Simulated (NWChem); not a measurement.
# C$_{2}$H$_{7}$FSi; SMILES CC[SiH2]F

```xyz
11

Si     0.5386    -0.7533     0.1650
F     -0.9066    -1.4711    -0.1623
C      0.4847     1.0272    -0.4332
C     -0.6248     1.8708     0.2110
H      0.7418    -0.8181     1.6544
H      1.6117    -1.5345    -0.5418
H      1.4886     1.4675    -0.2363
H      0.3781     1.0095    -1.5402
H     -1.6251     1.4360     0.0106
H     -0.5063     1.9264     1.3130
H     -0.6289     2.9107    -0.1748
```
Atoms are numbered in this order, from 1.

Computed with NWChem. All runs use the structure optimised with PBE-D3(BJ)/def2-SVP.

For level B3LYP/def2-SVP:

* **highest occupied level (eV)**: -8.35
* **orbital gap (eV)**: 9.05
* **dipole (D)**: 1.81

Q: How do the values read with level MPW1K/def2-SVP instead?

A: 
* **highest occupied level (eV)**: -9.63
* **orbital gap (eV)**: 11.19
* **dipole (D)**: 1.95
